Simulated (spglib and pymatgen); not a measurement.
Space group P6/mmm (No. 191); a = 5.037 Å, b = 5.037 Å, c = 2.929 Å, α = 90.00°, β = 90.00°, γ = 120.00°

| atom | site | symmetry | x | y | z |
|---|---|---|---|---|---|
| Tb | 1a | 6/mmm | 0.0000 | 0.0000 | 0.0000 |
| Co | 3g | mmm | 0.5000 | 0.5000 | 0.5000 |
| B | 2c | -6m2 | 0.3333 | 0.6667 | 0.0000 |

Which reflections appear in the electron diffraction pattern down [010]?

one of each Friedel pair, out to 0.92 1/Å (kinematic intensities, thin crystal, no double diffraction; above 0.5 % of the strongest):

| hkl | g (1/Å) | d (Å) | I (%) |
|---|---|---|---|
| 100 | 0.229 | 4.362 | 3.0 |
| 001 | 0.341 | 2.929 | 0.9 |
| 101 | 0.411 | 2.431 | 36 |
| 1 0 -1 | 0.411 | 2.431 | 36 |
| 200 | 0.458 | 2.181 | 100 |
| 201 | 0.572 | 1.749 | 6.7 |
| 2 0 -1 | 0.572 | 1.749 | 6.7 |
| 002 | 0.683 | 1.464 | 71 |
| 300 | 0.688 | 1.454 | 5.3 |
| 102 | 0.720 | 1.388 | 0.9 |
| 1 0 -2 | 0.720 | 1.388 | 0.9 |
| 301 | 0.768 | 1.302 | 22 |
| 3 0 -1 | 0.768 | 1.302 | 22 |
| 202 | 0.823 | 1.216 | 34 |
| 2 0 -2 | 0.823 | 1.216 | 34 |
| 400 | 0.917 | 1.091 | 27 |

Structure: Materials Project mp-3040, relaxed with DFT. Analysis: spglib and pymatgen, 0.01 Å.
